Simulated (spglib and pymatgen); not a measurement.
```cif
data_Ba2Dy4Ni2O10
_chemical_formula_sum 'Ba2 Dy4 Ni2 O10'
_space_group_name_H-M_alt 'Immm'
_space_group_IT_number 71
_space_group_name_Hall '-I 2 2'
_cell_length_a 3.79842
_cell_length_b 5.81122
_cell_length_c 11.43583
_cell_angle_alpha 90.000
_cell_angle_beta 90.000
_cell_angle_gamma 90.000
loop_
_space_group_symop_operation_xyz
  'x, y, z'
  '-x, -y, -z'
  '-x, -y, z'
  'x, y, -z'
  'x, -y, -z'
  '-x, y, z'
  '-x, y, -z'
  'x, -y, z'
  'x+1/2, y+1/2, z+1/2'
  '-x+1/2, -y+1/2, -z+1/2'
  '-x+1/2, -y+1/2, z+1/2'
  'x+1/2, y+1/2, -z+1/2'
  'x+1/2, -y+1/2, -z+1/2'
  '-x+1/2, y+1/2, z+1/2'
  '-x+1/2, y+1/2, -z+1/2'
  'x+1/2, -y+1/2, z+1/2'
loop_
_atom_site_label
_atom_site_type_symbol
_atom_site_symmetry_multiplicity
_atom_site_Wyckoff_symbol
_atom_site_fract_x
_atom_site_fract_y
_atom_site_fract_z
_atom_site_occupancy
Ba1 Ba 2 a 0.00000 0.00000 0.00000 1
Dy1 Dy 4 j 0.00000 0.50000 0.20327 1
Ni1 Ni 2 c 0.00000 0.00000 0.50000 1
O1 O 2 d 0.00000 0.50000 0.00000 1
O2 O 8 l 0.00000 0.24007 0.35007 1
```

Question: What layers does a cut along (001) meet, and what is the surface unit cell?

Answer: Surface mesh 3.798 Å × 5.811 Å, angle 90.0°, area 22.07 Å². The stacking repeats (up to a lateral shift) every 5.718 Å. Layers (atoms within 0.1 Å grouped), per mesh:

| layer | height (Å) | atoms | formal charge | gap to next (Å) |
|---|---|---|---|---|
| 1 | 0.00 | O2 | -4 | 0.61 |
| 2 | 0.61 | Dy | +3 | 1.07 |
| 3 | 1.68 | Dy | +3 | 0.61 |
| 4 | 2.29 | O2 | -4 | 1.71 |
| 5 | 4.00 | Ba Ni O | +2 | 1.71 |

With formal charges Ba +2, Dy +3, Ni +2, O -2: the layers are charged, but a repeat unit that starts at layer 3 has no dipole, Tasker type II (non-polar for that cut).

Coordinates from mp-19416 of the Materials Project (computed, not measured). By spglib and pymatgen, symprec 0.01 Å.
